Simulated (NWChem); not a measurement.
```
            SMILES   formula       geometry optimised at
-  ---------------  --------  --------------------------
A    C(=C/F)/C(F)F    C3H3F3  B3LYP/6-31G* (spherical d)
B      CC(F)=C(F)F    C3H3F3  B3LYP/6-31G* (spherical d)
C      C=C(F)C(F)F    C3H3F3  B3LYP/6-31G* (spherical d)
D  O1[Si](F)(O)OC1  CH3FO3Si  B3LYP/6-31G* (spherical d)
```

Problem. Rank by solvation free energy in water, lowest first, as NWChem gives it at B3LYP/6-31G* with SMD on gas-phase geometries. Flexible species stand in one conformer each, which need not be the lowest.

Solution. D (-8.5 kcal/mol), A (-0.3 kcal/mol), C (0.8 kcal/mol), B (2.4 kcal/mol)
